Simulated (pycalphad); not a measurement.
**Effect of Ti content in Al-Ti**

All values are pycalphad results on the COST 507 light-alloy database (1999) (1 atm), not direct measurements. The database dates from 1999; later assessments differ in places, in temperatures and in the compounds included. Phase fractions are per mole of atoms. Kinetics are ignored, which matters at the lower temperatures.

Problem. One of these alloys has its liquidus at 1988 K, its solidus at 1988 K, and holds ALM_D019 0.91, hcp 0.09 at 720 K. Which?
A. Al-72.31Ti (wt.%)
B. Al-87.24Ti (wt.%)
C. Al-42.93Ti (wt.%)

Solution. B, Al-87.24Ti (wt.%). The others: Al-42.93Ti (wt.%), liquidus 1650, solidus 1646; Al-72.31Ti (wt.%), liquidus 1906, solidus 1850

Database names, with the compositions (at.%) that they take in these runs: ALM_D019: Ti 60-79 Al 21-40.
